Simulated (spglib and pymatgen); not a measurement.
Space group I4/mmm (No. 139); a = b = 4.067 Å, c = 9.865 Å, α = β = γ = 90.00°

```csv
atom,site,symmetry,x,y,z
Nd,2a,4/mmm,0.0000,0.0000,0.0000
Ni,4d,-4m2,0.0000,0.5000,0.2500
As,4e,4mm,0.0000,0.0000,0.3646
```

In the conventional cell, repeated periodically, the Nd atom at (0.0000, 0.0000, 0.0000) of the first cell is replaced by Sc; no atom relaxes.

Question: What space group results, and how do the sites split?

Answer: Tetragonal, point group 4/mmm (order 16, from 16), Pearson symbol tP10. (No energy is implied.) Sites in one of the equivalent settings:

Space group P4/mmm (No. 123); a = 4.0671 Å, b = 4.0671 Å, c = 9.8654 Å, α = 90.00°, β = 90.00°, γ = 90.00°

| atom | site | symmetry | x | y | z |
|---|---|---|---|---|---|
| Sc | 1a | 4/mmm | 0.0000 | 0.0000 | 0.0000 |
| Ni | 4i | 2mm. | 0.0000 | 0.5000 | 0.2500 |
| As | 2g | 4mm | 0.0000 | 0.0000 | 0.3646 |
| As | 2h | 4mm | 0.5000 | 0.5000 | 0.1354 |
| Nd | 1d | 4/mmm | 0.5000 | 0.5000 | 0.5000 |

Coordinates from mp-567723 of the Materials Project (computed, not measured). By spglib and pymatgen, symprec 0.01 Å.
